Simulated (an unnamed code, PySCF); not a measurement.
HfOCl2, SMILES [O]=[Hf]([Cl])[Cl], multiplicity 1.

Geometry: B3LYP-D3(BJ)/def2-SVP. The spin state was assumed, not searched. The def2 effective core potentials stand for the cores of Hf; spin–orbit coupling is left out.

Vertical ionisation energy (IE) and electron affinity (EA) in eV. Rows of orbital energies are one-electron estimates. Where ΔSCF, EOM or ADC give a negative EA the extra electron is unbound and the value depends on the basis.

```csv
level,IE,EA
"−ε(HOMO), −ε(LUMO), CAM-B3LYP/def2-TZVPD (PySCF)",10.19,2.85
"−ε(HOMO), −ε(LUMO), PBE/def2-TZVPD (PySCF)",7.37,4.35
"ΔSCF, CAM-B3LYP/def2-SVPD (unnamed code), final states of multiplicity 2 and 2",11.06,2.23
"ΔSCF, PBE/def2-SVPD (unnamed code), final states of multiplicity 2 and 2",10.46,2.05
```

Task: What vertical singlet–triplet gap does ΔSCF give with CAM-B3LYP/def2-SVPD (unnamed code) and with PBE/def2-SVPD (unnamed code)? (An estimate is asked for; the answer gives what the named calculation found.)

Result: 3.37 and 3.27 eV (triplet above singlet where positive).
